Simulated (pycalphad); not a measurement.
An equivalent pycalphad script:

```python
from pycalphad import Database, equilibrium, calculate, variables as v
import numpy as np
db = Database('COST507.tdb')
comps = ['Y', 'CU', 'VA']
phases = ['BCC_A2', 'CU2Y_H', 'CU2Y_R', 'CU4Y', 'CU6Y', 'CU7Y2', 'CUY', 'FCC_A1', 'HCP_A3', 'LIQUID']
eq = equilibrium(db, comps, phases, {v.X('CU'): 0.203, v.T: np.arange(2000, 499, -50), v.P: 101325, v.N: 1}, output=['HM', 'SM'])
```

All values are pycalphad results on the COST 507 light-alloy database (1999) (1 atm), not direct measurements. These are 1990s assessments: newer ones move some temperatures and phases. Phase fractions are per mole of atoms. Kinetics are ignored, which matters at the lower temperatures.

Results at three of the temperatures:

```
T = 1850.00 K, P = 101325 Pa, N = 1 mol of atoms
G = -144238 J/mol, H = 53986 J/mol, S = 107.15 J/(mol K)  (SER reference)
chemical potentials (J/mol): Y -138183, Cu -168009
phase             fraction       x(Y)      x(Cu)
LIQUID              1.0000     0.7970     0.2030
```

```
T = 1250.00 K, P = 101325 Pa, N = 1 mol of atoms
G = -85026 J/mol, H = 25606 J/mol, S = 88.51 J/(mol K)  (SER reference)
chemical potentials (J/mol): Y -79187, Cu -107953
phase             fraction       x(Y)      x(Cu)
LIQUID              0.6369     0.6813     0.3187
HCP_A3              0.3631     1.0000   8.44e-07
```

```
T = 750.00 K, P = 101325 Pa, N = 1 mol of atoms
G = -46512 J/mol, H = 3439 J/mol, S = 66.60 J/(mol K)  (SER reference)
chemical potentials (J/mol): Y -39887, Cu -72521
phase             fraction       x(Y)      x(Cu)
HCP_A3              0.5940     1.0000   7.53e-08
CUY                 0.4060     0.5000     0.5000
```

Changes of the phase set, refined by bisection:

| T (°C) | phases above | phases below |
|---|---|---|
| 1282.7 | LIQUID | HCP_A3 + LIQUID |
| 796.8 | HCP_A3 + LIQUID | CUY + HCP_A3 |

Database names, with the compositions (at.%) that they take in these runs: CUY: Y 50 Cu 50. HCP_A3 is hcp.
